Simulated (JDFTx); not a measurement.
An input for a modified build of JDFTx (ZrCd(001), soft-sphere model, water, 0.5 M KF; bohr, hartree) and the course of its log:

```
lattice \
  5.8635367058 0.0000000000 0.0000000000 \
  0.0000000000 5.8635367058 0.0000000000 \
  0.0000000000 0.0000000000 43.2747282539
coords-type Lattice
ion Cd 0.5000000000 0.0000000000 -0.1497521149 0
ion Cd 0.0000000000 0.5000000000 0.1497521149 0
ion Zr 0.0000000000 0.5000000000 -0.0501053300 0
ion Zr 0.5000000000 0.0000000000 0.0501053300 0
ion-species pseudo/cd_pbe_v1.upf
ion-species pseudo/zr_pbe_v1.upf
elec-cutoff 20 100
elec-ex-corr gga-PBE
coulomb-interaction Slab 001
coulomb-truncation-embed 0 0 0
kpoint-folding 8 8 1
elec-smearing Fermi 0.01
elec-n-bands 34
electronic-scf nIterations 100 energyDiffThreshold 1e-08
fluid LinearPCM
pcm-variant SoftSphere
fluid-solvent H2O
fluid-cation K+ 0.5
fluid-anion F- 0.5
fluid-minimize nIterations 400 knormThreshold 1e-12
wavefunction read vac.wfns
elec-initial-eigenvals vac.eigenvals
dump-name f2.$VAR
dump End State Ecomponents EigStats BandEigs Forces ElecDensity IonicPositions Fillings Kpoints Dtot FluidDebug BoundCharge FluidDensity
```

```
[one cycle in 5 is shown, and the last three; fluid-solver lines are left out]
	FillingsUpdate:  mu: +0.028349145  nElectrons: 48.000000
SCF: Cycle:  0   F: -189.703739454153919   dF: -1.251e-01   |Residual|: 2.604e-01   |deigs|: 2.047e-02
	FillingsUpdate:  mu: -0.033861148  nElectrons: 48.000000
SCF: Cycle:  5   F: -189.795473238958692   dF: -7.263e-03   |Residual|: 3.915e-02   |deigs|: 6.614e-03
	FillingsUpdate:  mu: -0.039119400  nElectrons: 48.000000
SCF: Cycle: 10   F: -189.805321007051646   dF: -1.610e-03   |Residual|: 2.909e-02   |deigs|: 1.070e-03
	FillingsUpdate:  mu: -0.061334454  nElectrons: 48.000000
SCF: Cycle: 15   F: -189.821285770820481   dF: -6.668e-04   |Residual|: 2.007e-02   |deigs|: 2.710e-03
	FillingsUpdate:  mu: -0.069487403  nElectrons: 48.000000
SCF: Cycle: 20   F: -189.824411301426693   dF: -1.814e-04   |Residual|: 8.216e-03   |deigs|: 3.947e-04
	FillingsUpdate:  mu: -0.075319347  nElectrons: 48.000000
SCF: Cycle: 25   F: -189.827087160914630   dF: -6.697e-04   |Residual|: 4.901e-03   |deigs|: 3.439e-03
	FillingsUpdate:  mu: -0.076134862  nElectrons: 48.000000
SCF: Cycle: 30   F: -189.826910360469753   dF: +1.432e-05   |Residual|: 6.806e-03   |deigs|: 2.513e-03
	FillingsUpdate:  mu: -0.069368649  nElectrons: 48.000000
SCF: Cycle: 35   F: -189.825611822667781   dF: +1.933e-04   |Residual|: 6.038e-03   |deigs|: 4.304e-04
	FillingsUpdate:  mu: -0.071223852  nElectrons: 48.000000
SCF: Cycle: 40   F: -189.826208054763612   dF: -2.458e-04   |Residual|: 5.021e-03   |deigs|: 9.514e-04
	FillingsUpdate:  mu: -0.069625590  nElectrons: 48.000000
SCF: Cycle: 45   F: -189.824185331037768   dF: +9.790e-04   |Residual|: 5.646e-03   |deigs|: 1.796e-03
	FillingsUpdate:  mu: -0.069969590  nElectrons: 48.000000
SCF: Cycle: 50   F: -189.825263985525993   dF: +1.396e-04   |Residual|: 4.060e-03   |deigs|: 2.998e-04
	FillingsUpdate:  mu: -0.073101204  nElectrons: 48.000000
SCF: Cycle: 55   F: -189.826755639947010   dF: +4.403e-04   |Residual|: 4.185e-03   |deigs|: 2.411e-03
	FillingsUpdate:  mu: -0.068103317  nElectrons: 48.000000
SCF: Cycle: 60   F: -189.823983252258614   dF: +8.619e-04   |Residual|: 3.141e-03   |deigs|: 1.750e-03
	FillingsUpdate:  mu: -0.064114213  nElectrons: 48.000000
SCF: Cycle: 65   F: -189.821394071077520   dF: +3.558e-03   |Residual|: 1.878e-02   |deigs|: 7.266e-03
	FillingsUpdate:  mu: -0.073431577  nElectrons: 48.000000
SCF: Cycle: 70   F: -189.826769923288310   dF: -5.388e-05   |Residual|: 3.909e-03   |deigs|: 2.507e-04
	FillingsUpdate:  mu: -0.074267090  nElectrons: 48.000000
SCF: Cycle: 75   F: -189.827070710085223   dF: +1.001e-06   |Residual|: 3.817e-03   |deigs|: 3.293e-05
	FillingsUpdate:  mu: -0.073650193  nElectrons: 48.000000
SCF: Cycle: 80   F: -189.827102934037896   dF: -1.950e-03   |Residual|: 4.049e-03   |deigs|: 3.327e-03
	FillingsUpdate:  mu: -0.075352019  nElectrons: 48.000000
SCF: Cycle: 85   F: -189.827669538728799   dF: -1.039e-03   |Residual|: 2.983e-03   |deigs|: 2.936e-03
	FillingsUpdate:  mu: -0.075943260  nElectrons: 48.000000
SCF: Cycle: 90   F: -189.827885972935178   dF: -4.513e-04   |Residual|: 2.154e-03   |deigs|: 4.812e-03
	FillingsUpdate:  mu: -0.075522219  nElectrons: 48.000000
SCF: Cycle: 95   F: -189.827860706230950   dF: +9.966e-05   |Residual|: 2.714e-03   |deigs|: 2.531e-03
	FillingsUpdate:  mu: -0.076468441  nElectrons: 48.000000
SCF: Cycle: 97   F: -189.827970793560183   dF: +3.973e-06   |Residual|: 1.642e-03   |deigs|: 6.432e-05
	FillingsUpdate:  mu: -0.075069305  nElectrons: 48.000000
SCF: Cycle: 98   F: -189.827783668911451   dF: +1.871e-04   |Residual|: 3.301e-03   |deigs|: 1.498e-03
	FillingsUpdate:  mu: -0.075130585  nElectrons: 48.000000
SCF: Cycle: 99   F: -189.827792384859492   dF: -8.716e-06   |Residual|: 3.228e-03   |deigs|: 6.501e-05
SCF: None of the convergence criteria satisfied after 100 iterations.
IonicMinimize: Iter:   0  F: -189.827792384859492  |grad|_K:  0.000e+00
IonicMinimize: Converged (|grad|_K<1.000000e-04).
```

This run gave no converged result. The electronic loop ended without meeting its threshold, so the last energy, levels and forces aren't results.
